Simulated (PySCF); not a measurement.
PySCF input (HF/def2-TZVPD):

```python
from pyscf import gto, scf, dft

mol = gto.M(
    atom='''
    N    -0.00000000   -0.00000000   -1.72022924
    C    -0.00000000   -0.00000000   -0.58190494
    C     0.00000000    0.00000000    0.78307236
    N     0.00000000    0.00000000    1.93863969
    H    -0.00000000   -0.00000000   -2.73587765
    ''',
    basis='def2-tzvpd',
    charge=1,
    spin=0,
    verbose=4,
)

mf = scf.RHF(mol).density_fit(auxbasis='def2-universal-jkfit')
mf.conv_tol = 1e-9
mf.max_cycle = 100
mf.max_memory = 1500
mf.kernel()
if not mf.converged:
    mf = mf.newton()
    mf.kernel(mf.make_rdm1())
mf.analyze()
```

Output:

```
PySCF version 2.14.0

[INPUT] verbose = 4
[INPUT] num. atoms = 5
[INPUT] num. electrons = 26
[INPUT] charge = 1
[INPUT] spin (= nelec alpha-beta = 2S) = 0
[INPUT] symmetry False subgroup None
[INPUT] Mole.unit = angstrom
[INPUT] Symbol           X                Y                Z      unit          X                Y                Z       unit  Magmom
[INPUT]  1 N      0.000000000000   0.000000000000  -1.720229240000 AA    0.000000000000   0.000000000000  -3.250762135069 Bohr   0.0
[INPUT]  2 C      0.000000000000   0.000000000000  -0.581904940000 AA    0.000000000000   0.000000000000  -1.099640967131 Bohr   0.0
[INPUT]  3 C      0.000000000000   0.000000000000   0.783072360000 AA    0.000000000000   0.000000000000   1.479792296117 Bohr   0.0
[INPUT]  4 N      0.000000000000   0.000000000000   1.938639690000 AA    0.000000000000   0.000000000000   3.663498068312 Bohr   0.0
[INPUT]  5 H      0.000000000000   0.000000000000  -2.735877650000 AA    0.000000000000   0.000000000000  -5.170059468819 Bohr   0.0

nuclear repulsion = 84.3135124440508
number of shells = 57
number of NR pGTOs = 219
number of NR cGTOs = 157
basis = def2-tzvpd
ecp = {}

******** <class 'pyscf.df.df_jk.DFRHF'> ********
method = DFRHF
initial guess = minao
damping factor = 0
level_shift factor = 0
DIIS = <class 'pyscf.scf.diis.CDIIS'>
diis_start_cycle = 1
diis_space = 8
diis_damp = 0
SCF conv_tol = 1e-09
SCF conv_tol_grad = None
SCF max_cycles = 100
direct_scf = False
Set gradient conv threshold to 3.16228e-05
Initial guess from minao.
******** <class 'pyscf.df.df.DF'> ********
auxbasis = def2-universal-jkfit
init E= -186.108886890826
  HOMO = -0.377483035931117  LUMO = -0.0280725395543881  gap/eV = 9.50794
cycle= 1 E= -184.747097795559  delta_E= 1.36  |g|= 0.721  |ddm|= 2.77
  HOMO = -0.743845488854666  LUMO = -0.309337298015054  gap/eV = 11.82357
cycle= 2 E= -184.829905417784  delta_E= -0.0828  |g|= 0.626  |ddm|= 1.38
  HOMO = -0.761407631418674  LUMO = -0.233954695510818  gap/eV = 14.35273
cycle= 3 E= -184.911582468562  delta_E= -0.0817  |g|= 0.112  |ddm|= 0.558
  HOMO = -0.733707185042944  LUMO = -0.202066331193224  gap/eV = 14.46668
cycle= 4 E= -184.914880215286  delta_E= -0.0033  |g|= 0.0345  |ddm|= 0.247
  HOMO = -0.736358545574025  LUMO = -0.201564131898174  gap/eV = 14.55250
cycle= 5 E= -184.915270589887  delta_E= -0.00039  |g|= 0.011  |ddm|= 0.122
  HOMO = -0.737479926815199  LUMO = -0.201639732553167  gap/eV = 14.58095
cycle= 6 E= -184.915303850427  delta_E= -3.33e-05  |g|= 0.00514  |ddm|= 0.0253
  HOMO = -0.737120627052277  LUMO = -0.201547486379015  gap/eV = 14.57369
cycle= 7 E= -184.915311458602  delta_E= -7.61e-06  |g|= 0.00127  |ddm|= 0.0105
  HOMO = -0.737140860110369  LUMO = -0.201541476352584  gap/eV = 14.57440
cycle= 8 E= -184.915311891654  delta_E= -4.33e-07  |g|= 0.000278  |ddm|= 0.00294
  HOMO = -0.737182106136094  LUMO = -0.201527302012962  gap/eV = 14.57591
cycle= 9 E= -184.915311915595  delta_E= -2.39e-08  |g|= 6.05e-05  |ddm|= 0.000867
  HOMO = -0.737170880757816  LUMO = -0.201527514036491  gap/eV = 14.57560
[...]
cycle= 11 E= -184.915311917232  delta_E= -5.29e-11  |g|= 1.56e-06  |ddm|= 5.82e-05
  HOMO = -0.737171167675477  LUMO = -0.201528041432141  gap/eV = 14.57559
Extra cycle  E= -184.915311917233  delta_E= -1.02e-12  |g|= 6.13e-07  |ddm|= 6e-06
converged SCF energy = -184.915311917233
**** SCF Summaries ****
Total Energy =                        -184.915311917233112
Nuclear Repulsion Energy =              84.313512444050843
One-electron Energy =                 -409.056787271767121
Two-electron Energy =                  139.827962910483137
Two-electron Coulomb Energy =          163.353188135403286
DFT Exchange-Correlation Energy =      -23.525225224920149
HOMO-LUMO gap [eV] =                    14.575591877167005
**** MO energy ****
MO #1   energy= -15.9603397872621  occ= 2
MO #2   energy= -15.8890029146358  occ= 2
MO #3   energy= -11.6888233152316  occ= 2
MO #4   energy= -11.5556536111039  occ= 2
MO #5   energy= -1.61409440841962  occ= 2
MO #6   energy= -1.50110718594691  occ= 2
MO #7   energy= -1.25627425647444  occ= 2
MO #8   energy= -1.15556094609525  occ= 2
MO #9   energy= -0.883467541440631 occ= 2
MO #10  energy= -0.883467541440603 occ= 2
MO #11  energy= -0.838296370617435 occ= 2
MO #12  energy= -0.737171167675478 occ= 2
MO #13  energy= -0.737171167675477 occ= 2
MO #14  energy= -0.201528041432141 occ= 0
MO #15  energy= -0.201528041432118 occ= 0
MO #16  energy= -0.111686368877213 occ= 0
MO #17  energy= -0.0795836955403943 occ= 0
MO #18  energy= -0.0270264126403597 occ= 0
MO #19  energy= -0.00366828628559953 occ= 0
MO #20  energy= -0.00366828628557856 occ= 0
MO #21  energy= 0.0471940138868315 occ= 0
MO #22  energy= 0.0538806984807356 occ= 0
MO #23  energy= 0.053880698480785  occ= 0
MO #24  energy= 0.0557532985217997 occ= 0
MO #25  energy= 0.0557532985218152 occ= 0
MO #26  energy= 0.0647948969076031 occ= 0
MO #27  energy= 0.0853967454926604 occ= 0
MO #28  energy= 0.0972910307117451 occ= 0
MO #29  energy= 0.0972910307117725 occ= 0
MO #30  energy= 0.114686318612991  occ= 0
MO #31  energy= 0.122773853322094  occ= 0
MO #32  energy= 0.122773853322164  occ= 0
MO #33  energy= 0.153531585081978  occ= 0
MO #34  energy= 0.167132377865702  occ= 0
MO #35  energy= 0.167132377865711  occ= 0
MO #36  energy= 0.228243731602426  occ= 0
MO #37  energy= 0.287475478862583  occ= 0
MO #38  energy= 0.287475478862687  occ= 0
MO #39  energy= 0.303401460949942  occ= 0
MO #40  energy= 0.324723359935928  occ= 0
MO #41  energy= 0.324723359935933  occ= 0
MO #42  energy= 0.35349883110795   occ= 0
MO #43  energy= 0.420959525924854  occ= 0
MO #44  energy= 0.424318132164812  occ= 0
MO #45  energy= 0.424318132164841  occ= 0
MO #46  energy= 0.442482953870297  occ= 0
MO #47  energy= 0.442482953870367  occ= 0
MO #48  energy= 0.446186769374263  occ= 0
MO #49  energy= 0.459727736645046  occ= 0
MO #50  energy= 0.459727736645081  occ= 0
MO #51  energy= 0.510685286645689  occ= 0
MO #52  energy= 0.512663235774545  occ= 0
MO #53  energy= 0.512663235774926  occ= 0
MO #54  energy= 0.626961387096171  occ= 0
MO #55  energy= 0.626961387096311  occ= 0
MO #56  energy= 0.638425086914549  occ= 0
MO #57  energy= 0.638425086914584  occ= 0
MO #58  energy= 0.66007648872056   occ= 0
MO #59  energy= 0.692434721813712  occ= 0
MO #60  energy= 0.728387579280271  occ= 0
MO #61  energy= 0.728387579280979  occ= 0
MO #62  energy= 0.777202240937008  occ= 0
MO #63  energy= 0.829507606866201  occ= 0
MO #64  energy= 0.859312010473601  occ= 0
MO #65  energy= 0.859312010473602  occ= 0
MO #66  energy= 0.870256563797116  occ= 0
MO #67  energy= 0.926953514102116  occ= 0
MO #68  energy= 0.956332614450631  occ= 0
MO #69  energy= 0.956332614450673  occ= 0
MO #70  energy= 1.05552227516036   occ= 0
MO #71  energy= 1.20236143762876   occ= 0
MO #72  energy= 1.29259059541799   occ= 0
MO #73  energy= 1.292590595418     occ= 0
MO #74  energy= 1.35386711933385   occ= 0
MO #75  energy= 1.35386711933391   occ= 0
MO #76  energy= 1.42307596849412   occ= 0
MO #77  energy= 1.46660694827773   occ= 0
MO #78  energy= 1.46660694827775   occ= 0
MO #79  energy= 1.57010645495198   occ= 0
MO #80  energy= 1.57010645495203   occ= 0
MO #81  energy= 1.58292877174158   occ= 0
MO #82  energy= 1.64040998153043   occ= 0
MO #83  energy= 1.64040998153049   occ= 0
MO #84  energy= 1.67669638755811   occ= 0
MO #85  energy= 1.75990122217957   occ= 0
MO #86  energy= 1.75990122217966   occ= 0
MO #87  energy= 1.87663615038664   occ= 0
MO #88  energy= 2.02311366458967   occ= 0
MO #89  energy= 2.02311366458972   occ= 0
MO #90  energy= 2.05939554093626   occ= 0
MO #91  energy= 2.1715822135579    occ= 0
MO #92  energy= 2.32678123594305   occ= 0
MO #93  energy= 2.32678123594311   occ= 0
MO #94  energy= 2.48742442663015   occ= 0
MO #95  energy= 2.48742442663016   occ= 0
MO #96  energy= 2.54730600000995   occ= 0
MO #97  energy= 2.58040142009907   occ= 0
MO #98  energy= 2.58040142009908   occ= 0
MO #99  energy= 2.59743561460753   occ= 0
MO #100 energy= 2.59743561460755   occ= 0
MO #101 energy= 2.73371197020602   occ= 0
MO #102 energy= 2.77943712465625   occ= 0
MO #103 energy= 2.77943712465627   occ= 0
MO #104 energy= 2.78539525254363   occ= 0
MO #105 energy= 2.78539525254366   occ= 0
MO #106 energy= 2.79573694391464   occ= 0
MO #107 energy= 3.0038800503746    occ= 0
[...]
```

It need not be the lowest isomer of its formula.
